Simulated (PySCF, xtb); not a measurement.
Br3Si, SMILES Br[Si](Br)Br, multiplicity 2.

Harmonic wavenumbers (cm⁻¹) from GFN2-xTB (xtb 6.7.1) at its own minimum, in rising order: 78, 79, 128, 300, 407, 408.

**Question.** What does PBE0-D3(BJ)/def2-SVP (PySCF) give at its own minimum? (The exact figures need the calculation; the answer reports its results.)

**Answer.** 99, 99, 158, 347, 477, 477. Paired by order, the mean absolute difference is 43 cm⁻¹ and the zero-point energies are 2.0 and 2.4 kcal/mol.
